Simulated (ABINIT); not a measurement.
Worked example: self-consistent single point of KCl (I4mm, 2 atoms in the cell) in ABINIT.

Method of the run: PBE, norm-conserving pseudopotentials (PseudoDojo nc-sr-05 PBE standard) (plane waves; ABINIT).

The change in words: 1 x 1 x 1 supercell, one Cl atom moved by 0.02 angstrom along z. Reference geometry:
```
CELL_PARAMETERS angstrom
      0.00000     3.13557     3.13557
      3.13557     0.00000     3.13557
      3.13557     3.13557     0.00000
ATOMIC_POSITIONS crystal
  K  0.00000 0.00000 0.00000
  Cl 0.50000 0.50000 0.50000
```

Reference input (self-consistent single point, DFT, PBE, plane waves, norm-conserving pseudopotentials (PseudoDojo nc-sr-05 PBE standard)): pseudos = [K.upf, Cl.upf]; ecut = 37 Ha; occopt = 3; tsmear = 0.02 eV; ngkpt = 5 5 5; nshiftk = 1; shiftk = 0 0 0; potentials = PseudoDojo nc-sr-05 PBE standard; nband = 13; kptopt = 1; nstep = 50; toldfe = 1e-09 Ha. This run's input differs from it in these lines:

```diff
@@ -6,3 +6,3 @@
          0.0000000000    0.7071067812    0.7071067812
-         0.7071067812    0.0000000000    0.7071067812
+         0.7071067812   -0.0000000000    0.7071067812
          0.7071067812    0.7071067812    0.0000000000
@@ -14,3 +14,3 @@
          0.0000000000    0.0000000000    0.0000000000
-         0.5000000000    0.5000000000    0.5000000000
+         0.5031890000    0.5031890000    0.4968110000
 ecut 37
```

Log, with long lists cut:

```
--- !BeginCycle
solver: {iscf: 7, nstep: 50, nline: 4, wfoptalg: 0, }
tolerances: {toldfe: 1.00E-09, }
...

     iter   Etot(hartree)      deltaE(h)  residm     vres2
 ETOT  1  -46.571147023292    -4.657E+01 4.840E-02 1.824E+02
 ETOT  2  -46.596700163808    -2.555E-02 1.277E-02 1.481E+01
 ETOT  3  -46.598234051389    -1.534E-03 2.940E-03 1.410E+00
 ETOT  4  -46.598280694350    -4.664E-05 1.316E-03 7.039E-02
 ETOT  5  -46.598281720526    -1.026E-06 8.510E-04 1.780E-03
 ETOT  6  -46.598281782103    -6.158E-08 2.881E-04 2.887E-05
 ETOT  7  -46.598281785436    -3.334E-09 6.456E-04 3.828E-07
 ETOT  8  -46.598281785452    -1.535E-11 1.534E-04 6.733E-09
 ETOT  9  -46.598281785453    -1.094E-12 3.907E-04 6.121E-10
 At SCF step    9, etot is converged :
  for the second time, diff in etot=  1.094E-12 < toldfe=  1.000E-09

 Cartesian components of stress tensor (hartree/bohr^3)
  sigma(1 1)= -3.23120892E-05  sigma(3 2)=  0.00000000E+00
  sigma(2 2)= -3.23120892E-05  sigma(3 1)=  0.00000000E+00
  sigma(3 3)= -3.26832272E-05  sigma(2 1)=  0.00000000E+00

 ----iterations are completed or convergence reached----

 reduced coordinates (array xred) for    2 atoms
       0.000000000000      0.000000000000      0.000000000000
       0.503189000000      0.503189000000      0.496811000000
 cartesian forces (eV/Angstrom) at end:
    1     -0.00000000000000    -0.00000000000000     0.02778153818225
    2      0.00000000000000     0.00000000000000    -0.02778153818225
 frms,max,avg= 1.6039679E-02 2.7781538E-02   0.000E+00  0.000E+00  1.210E-06 e/A
   [... lines left out ...]
 Fermi (or HOMO) energy (eV) =   1.74586   Average Vxc (eV)=  -7.68196
   [... lines left out ...]
total_energy        : -4.65982817854527E+01
total_energy_eV     : -1.26800373288040E+03
band_energy         : -5.43352446442956E+00
...

-Cartesian components of stress tensor (GPa)         [Pressure=  9.5429E-01 GPa]
- sigma(1 1)= -9.50654326E-01  sigma(3 2)=  0.00000000E+00
- sigma(2 2)= -9.50654326E-01  sigma(3 1)=  0.00000000E+00
- sigma(3 3)= -9.61573579E-01  sigma(2 1)=  0.00000000E+00

 Calculation completed.
```

The run converged in 9 iterations. Against the reference run the free energy hardly moves (within 1 meV/atom), the pressure stays at 0.95 GPa, the largest force goes from 0.000 to 0.028 eV/Å and the gap on the mesh stays at 5.226 eV.

The starting cell has typed, rounded lattice constants, without a prior relaxation at this level. Its lattice was rescaled by up to half a per cent. For this run, on top of that: 1 x 1 x 1 supercell, one Cl atom moved by 0.02 angstrom along z.
